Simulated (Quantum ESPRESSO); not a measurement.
Worked example: self-consistent single point of InP (R3m, 2 atoms in the cell) in Quantum ESPRESSO.

Computed with LDA (PW92), PseudoDojo standard norm-conserving (LDA) pseudopotentials (plane waves; Quantum ESPRESSO).

The change in words: lattice scaled by 0.98; K_POINTS: automatic 7 7 7 0 0 0 → automatic 14 14 14 0 0 0. Reference geometry:
```
InP
1.0
    2.06913    -1.19461     3.37888
    0.00000     2.38923     3.37888
   -2.06913    -1.19461     3.37888
In P
1 1
Direct
  0.00493   0.00493   0.00493
  0.25000   0.25000   0.25000
```

Reference input (self-consistent single point, DFT, LDA (PW92), plane waves, PseudoDojo standard norm-conserving (LDA) pseudopotentials): ecutwfc = 70 Ry; occupations = smearing; smearing = fd; degauss = 0.00147 Ry; potentials = {In: In.upf, P: P.upf}; K_POINTS = automatic 7 7 7 0 0 0; conv_thr = 1e-11 Ry. This run's input differs from it in these lines:

```diff
@@ -11,3 +11,3 @@
    ibrav = 5
-   celldm(1) = 7.82018683
+   celldm(1) = 7.66378283
    celldm(4) = 0.5000000000
@@ -27,6 +27,6 @@
 ATOMIC_POSITIONS {bohr}
-In    0.00000000    0.00000000    0.09449392
-P     0.00000000    0.00000000    4.78886686
+In    0.00000000    0.00000000    0.09260404
+P     0.00000000    0.00000000    4.69308936
 K_POINTS {automatic}
-7 7 7  0 0 0
+14 14 14  0 0 0
```

The program printed (abridged):

```
     Self-consistent Calculation

     iteration #  1     ecut=    70.00 Ry     beta= 0.70

---- Real-time Memory Report at c_bands before calling an iterative solver
           234 MiB given to the printing process from OS
           207 MiB allocation reported by mallinfo(arena+hblkhd)
------------------

     Threshold (ethr) on eigenvalues was too large:
     Diagonalizing with lowered threshold

---- Real-time Memory Report at c_bands before calling an iterative solver
           238 MiB given to the printing process from OS
           208 MiB allocation reported by mallinfo(arena+hblkhd)
------------------

   [... lines left out ...]

---- Real-time Memory Report at c_bands before calling an iterative solver
           246 MiB given to the printing process from OS
           219 MiB allocation reported by mallinfo(arena+hblkhd)
------------------

     total energy              =    -146.43610975 Ry
     estimated scf accuracy    <          6.5E-10 Ry

     iteration #  9     ecut=    70.00 Ry     beta= 0.70

---- Real-time Memory Report at c_bands before calling an iterative solver
           248 MiB given to the printing process from OS
           220 MiB allocation reported by mallinfo(arena+hblkhd)
------------------
     End of self-consistent calculation

     the Fermi energy is     8.2537 ev

!    total energy              =    -146.43610975 Ry
     estimated scf accuracy    <          8.5E-12 Ry
     smearing contrib. (-TS)   =      -0.00000000 Ry
     internal energy E=F+TS    =    -146.43610975 Ry

     convergence has been achieved in   9 iterations

     Forces acting on atoms (cartesian axes, Ry/au):

     atom    1 type  1   force =     0.00000000    0.00000000   -0.01945905
     atom    2 type  2   force =     0.00000000    0.00000000    0.01945905

     Total force =     0.027519     Total SCF correction =     0.000012

          total   stress  (Ry/bohr**3)                   (kbar)     P=       36.73
   0.00017730   0.00000000  -0.00000000           26.08        0.00       -0.00
  -0.00000000   0.00017730   0.00000000           -0.00       26.08        0.00
  -0.00000000   0.00000000   0.00039449           -0.00        0.00       58.03

   JOB DONE.
```

The run converged in 9 iterations. Against the reference run the free energy goes up by 8.2 meV/atom, the pressure goes from -0.99 to 3.67 GPa, the largest force goes from 0.436 to 0.500 eV/Å and the gap on the mesh goes from 0.455 to 0.789 eV.

The starting cell has typed, rounded lattice constants, without a prior relaxation at this level. Its lattice was rescaled by up to half a per cent. One atom was moved a little off its site on purpose. For this run, on top of that: lattice scaled by 0.98. With a pressure of about 4 GPa the cell is away from its equilibrium volume at this level.

Cost on one core of a shared machine: roughly 5 min.
